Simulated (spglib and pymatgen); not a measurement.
Space group Fm-3m (No. 225); a = 8.4976 Å, b = 8.4976 Å, c = 8.4976 Å, α = 90.00°, β = 90.00°, γ = 90.00°

```csv
atom,site,symmetry,x,y,z
Ba,8c,-43m,0.2500,0.2500,0.2500
Tm,4b,m-3m,0.5000,0.5000,0.5000
Nb,4a,m-3m,0.0000,0.0000,0.0000
O,24e,4m.m,0.0000,0.0000,0.2387
```

Q: List all atoms of the conventional cell.

A: 40 atoms, in fractional coordinates:

| atom | x | y | z |
|---|---|---|---|
| Ba | 0.2500 | 0.2500 | 0.2500 |
| Ba | 0.2500 | 0.2500 | 0.7500 |
| Ba | 0.2500 | 0.7500 | 0.2500 |
| Ba | 0.2500 | 0.7500 | 0.7500 |
| Ba | 0.7500 | 0.2500 | 0.2500 |
| Ba | 0.7500 | 0.2500 | 0.7500 |
| Ba | 0.7500 | 0.7500 | 0.2500 |
| Ba | 0.7500 | 0.7500 | 0.7500 |
| Tm | 0.0000 | 0.0000 | 0.5000 |
| Tm | 0.0000 | 0.5000 | 0.0000 |
| Tm | 0.5000 | 0.0000 | 0.0000 |
| Tm | 0.5000 | 0.5000 | 0.5000 |
| Nb | 0.0000 | 0.0000 | 0.0000 |
| Nb | 0.0000 | 0.5000 | 0.5000 |
| Nb | 0.5000 | 0.0000 | 0.5000 |
| Nb | 0.5000 | 0.5000 | 0.0000 |
| O | 0.0000 | 0.0000 | 0.2387 |
| O | 0.0000 | 0.0000 | 0.7613 |
| O | 0.0000 | 0.2387 | 0.0000 |
| O | 0.0000 | 0.2613 | 0.5000 |
| O | 0.0000 | 0.5000 | 0.2613 |
| O | 0.0000 | 0.5000 | 0.7387 |
| O | 0.0000 | 0.7387 | 0.5000 |
| O | 0.0000 | 0.7613 | 0.0000 |
| O | 0.2387 | 0.0000 | 0.0000 |
| O | 0.2387 | 0.5000 | 0.5000 |
| O | 0.2613 | 0.0000 | 0.5000 |
| O | 0.2613 | 0.5000 | 0.0000 |
| O | 0.5000 | 0.0000 | 0.2613 |
| O | 0.5000 | 0.0000 | 0.7387 |
| O | 0.5000 | 0.2387 | 0.5000 |
| O | 0.5000 | 0.2613 | 0.0000 |
| O | 0.5000 | 0.5000 | 0.2387 |
| O | 0.5000 | 0.5000 | 0.7613 |
| O | 0.5000 | 0.7387 | 0.0000 |
| O | 0.5000 | 0.7613 | 0.5000 |
| O | 0.7387 | 0.0000 | 0.5000 |
| O | 0.7387 | 0.5000 | 0.0000 |
| O | 0.7613 | 0.0000 | 0.0000 |
| O | 0.7613 | 0.5000 | 0.5000 |

Structure: Materials Project mp-12642, relaxed with DFT. Worked out with spglib and pymatgen to 0.01 Å.
